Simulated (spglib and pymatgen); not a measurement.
# Cs2NaSbI6: a form to analyse

This cell was written in a non-standard basis with a shifted origin.

```cif
data_Cs2I6NaSb
_chemical_formula_sum 'Cs2 I6 Na1 Sb1'
_space_group_name_H-M_alt 'P 1'
_space_group_IT_number 1
_cell_length_a 12.40414
_cell_length_b 8.77106
_cell_length_c 8.77105
_cell_angle_alpha 120.000
_cell_angle_beta 135.000
_cell_angle_gamma 45.000
loop_
_space_group_symop_operation_xyz
  'x, y, z'
loop_
_atom_site_label
_atom_site_type_symbol
_atom_site_fract_x
_atom_site_fract_y
_atom_site_fract_z
_atom_site_occupancy
Cs1 Cs 0.78811 0.12530 0.83490 1
Cs2 Cs 0.28811 0.12530 0.83490 1
I1 I 0.29373 0.62530 0.33490 1
I2 I 0.29373 0.62530 0.84614 1
I3 I 0.78249 0.62530 0.33490 1
I4 I 0.29373 0.11406 0.33490 1
I5 I 0.78249 0.62530 0.82366 1
I6 I 0.78249 0.13654 0.33490 1
Na1 Na 0.03811 0.62530 0.33490 1
Sb1 Sb 0.53811 0.62530 0.33490 1
```

Q: Determine the space group and list the independent atoms.

A: Cubic, point group m-3m, Pearson symbol cF40; the primitive cell holds 10 atoms. Sites, in one of the equivalent choices of origin:

Space group Fm-3m (No. 225); a = 12.4041 Å, b = 12.4041 Å, c = 12.4041 Å, α = 90.00°, β = 90.00°, γ = 90.00°

| atom | site | symmetry | x | y | z |
|---|---|---|---|---|---|
| Cs | 8c | -43m | 0.2500 | 0.2500 | 0.2500 |
| Na | 4b | m-3m | 0.5000 | 0.5000 | 0.5000 |
| Sb | 4a | m-3m | 0.0000 | 0.0000 | 0.0000 |
| I | 24e | 4m.m | 0.0000 | 0.0000 | 0.2444 |

Structure: Materials Project mp-1112140, relaxed with DFT. Analysis: spglib and pymatgen, 0.01 Å.
